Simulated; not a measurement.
Excitons in K2LiScI6 (double perovskite (elpasolite)) (Fm-3m).

The structure was built from a prototype and need not be the compound's stable phase.

```xyz
10
Lattice="0.0000 5.8554 5.8554 5.8554 0.0000 5.8554 5.8554 5.8554 0.0000" Properties=species:S:1:pos:R:3 pbc="T T T"
K     2.9277    2.9277    2.9277
K     8.7831    8.7831    8.7831
Li    0.0000    0.0000    0.0000
Sc    5.8554    5.8554    5.8554
I     8.7434    5.8554    5.8554
I     5.8554    2.9673    5.8554
I     5.8554    8.7434    5.8554
I     2.9673    5.8554    5.8554
I     5.8554    5.8554    8.7434
I     5.8554    5.8554    2.9673
```

The structure was relaxed with PBE. The structure type comes from a generator and need not be one that this composition takes. The runs that relaxed it are not among those shown. Spin-orbit coupling is left out unless a run names it. PAW set soft_2, made with PBE.

A Bethe-Salpeter run (PBE orbitals; 4×4×4 mesh, bands v18 to c7, scissors 2.159 eV, screening to 150 eV, broadening 0.15 eV) has a direct gap of 4.23 eV among its transition levels and RPA ε∞ of 3.79.

Question: How strongly is the lowest exciton bound, is it bright, and where is the triplet?

The lowest singlet lies at 3.375 eV, 0.854 eV below the direct gap of 4.229 eV; all 12 listed states are dark or nearly so. The lowest triplet lies 71 meV below the lowest singlet, which need not be its partner. Averaged over the axes and within the window, the tallest peak of ε₂ lies at 4.8 eV without the electron-hole interaction and at 3.9 eV with it (not always the same feature), and its height goes from 4.4 to 3.9; the share of the area under ε₂ that lies below the direct gap goes from 3 % (broadening alone) to 25 %. One cell of this mesh carries a screened Coulomb term of about 0.36 eV (Madelung constant of a cube times e² over ε∞ and the supercell's size), and the binding is 2.3 times that, so the term does not set it; only a second mesh can show it settled.

Limits: static screening, a rigid shift from a G0W0 run not at the basis limit; no spin-orbit coupling.

The run (G0W0 and BSE, PBE, K2LiScI6, 10 atoms, k-mesh 4×4×4, cutoff 420 eV, 652 empty bands, screening cutoff 150 eV, plasmon pole) took 9.9 min on 8 threads of Arm Neoverse V2, shared host.

[Paths, hosts, dates, memory and timing lines, banners, echoed tables and standing remarks are left out of the program output.]

[Logs are printed without paths, hosts, clocks, repeated set-up lines and the standing remarks that a program may print on its own settings, such as how far it seeks lower states.]

[Runs of the session that timed out or met a known fault of the program may be left out.]

[Cells called generated may have been cut or substituted from an entry of the Crystallography Open Database or the Materials Project.]

[Hosts, paths, dates, database ids (printed as entryN), source tags and the programs' standing remarks are cut or masked in the printed files.]
